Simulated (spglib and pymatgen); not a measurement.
Simulated powder pattern, Cu Kα1, λ = 1.54056 Å (kinematic, ideal powder, no thermal factors, no anomalous dispersion; the 14 strongest lines at most, above 1 %, up to 2θ = 90°):

```json
[
 {"2θ (°)": "21.66", "I/Imax (%)": "21"},
 {"2θ (°)": "21.77", "I/Imax (%)": "20"},
 {"2θ (°)": "21.90", "I/Imax (%)": "19"},
 {"2θ (°)": "30.89", "I/Imax (%)": "96"},
 {"2θ (°)": "30.99", "I/Imax (%)": "98"},
 {"2θ (°)": "31.07", "I/Imax (%)": "100"},
 {"2θ (°)": "44.14", "I/Imax (%)": "28"},
 {"2θ (°)": "44.37", "I/Imax (%)": "28"},
 {"2θ (°)": "44.65", "I/Imax (%)": "26"},
 {"2θ (°)": "54.95", "I/Imax (%)": "42"},
 {"2θ (°)": "55.10", "I/Imax (%)": "43"},
 {"2θ (°)": "55.28", "I/Imax (%)": "43"},
 {"2θ (°)": "64.38", "I/Imax (%)": "17"},
 {"2θ (°)": "81.73", "I/Imax (%)": "16"}
]
```

### Question
To which candidate does the pattern belong?
(A) SrZrO3, Cmcm (No. 63), a = 8.1781 Å, b = 8.2686 Å, c = 8.2527 Å, α = β = γ = 90.00°
(B) SrH2O2, Pnma (No. 62), a = 9.8384 Å, b = 3.9130 Å, c = 6.0106 Å, α = β = γ = 90.00°
(C) SrHfO3, Pnma (No. 62), a = 5.7770 Å, b = 8.1407 Å, c = 5.7605 Å, α = β = γ = 90.00°
(D) SrHfO3, Cmcm (No. 63), a = 8.1114 Å, b = 8.2005 Å, c = 8.1593 Å, α = β = γ = 90.00°

### Answer
D, SrHfO3, Cmcm (No. 63), a = 8.1114 Å, b = 8.2005 Å, c = 8.1593 Å, α = β = γ = 90.00°

Other candidates: SrH2O2, DFT-relaxed, Materials Project mp-27425; SrHfO3, DFT-relaxed, Materials Project mp-3378; SrZrO3, DFT-relaxed, Materials Project mp-3626.

Coordinates from mp-4673 of the Materials Project (computed, not measured). (spglib and pymatgen; tolerance 0.01 Å.)
